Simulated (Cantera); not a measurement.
Standard-state values (1 bar) from the NASA 1993 polynomials, evaluated with Cantera. Values are per mole of reaction as written; species without (g) are pure solids or liquids, kept so even where they would boil at 1 bar.

Question: Between 525 and 1025 K, where is each reaction favourable under standard conditions?
- NF3(g) + 6 Li(g) → 3 LiF + Li3N
- 3 F(g) + Li3N → NF3(g) + 3 Li(g)

Answer: 
- NF3(g) + 6 Li(g) → 3 LiF + Li3N: ΔG° is -2357 kJ at 525 K and -1920 kJ at 1025 K; it stays negative (K > 1). ΔH° is -2787 kJ and ΔS° -846 J/K at 1025 K.
- 3 F(g) + Li3N → NF3(g) + 3 Li(g): ΔG° is 202 kJ at 525 K and 149 kJ at 1025 K; it stays positive (K < 1). ΔH° is 242 kJ and ΔS° 90 J/K at 1025 K.
